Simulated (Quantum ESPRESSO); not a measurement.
```xyz
6
Lattice="4.2427 0.0000 0.0000 -2.1214 3.6743 0.0000 0.0000 0.0000 7.6827" Properties=species:S:1:pos:R:3 pbc="T T T"
Sr     2.1214     1.2248     5.2540
Sr     0.0000     2.4495     2.4288
H      0.0000     0.0000     3.8414
H      2.1214     1.2248     2.7447
H      0.0000     2.4495     4.9381
I      0.0000     0.0000     0.0000
```
The cell was made here from a computed Materials Project entry: Sr1 and its equivalents moved by 0.04 Å along (0.00, 0.00, 1.00), space group kept. The parent is Sr2H3I in P-3m1; whether this form has been observed was not checked. Stability against distortions was not tested.

A lattice sum over point charges, one formal value an element (Sr +2, H -1, I -1), with no Sternheimer factor, costs far less than a self-consistent run. Taken along the main axis of each site's self-consistent tensor, it gives:

| site | V along that axis, point charges (a.u.) |
|---|---|
| Sr (atoms 1, 2) | 0.007 |
| I (atom 6) | 0.008 |

Task: How do the values of PBE PAW (JTH datasets; density from pw.x of a modified build of Quantum ESPRESSO, gradients reconstructed from it by a script) compare?

Result: 
```tsv
site	Vzz, PAW (a.u.)	PAW over point charges
Sr	0.342	46
I	0.964	120
```
  Cores are frozen. Sr, I had no test against all-electron runs. Spin–orbit coupling is left out, a limit on I.
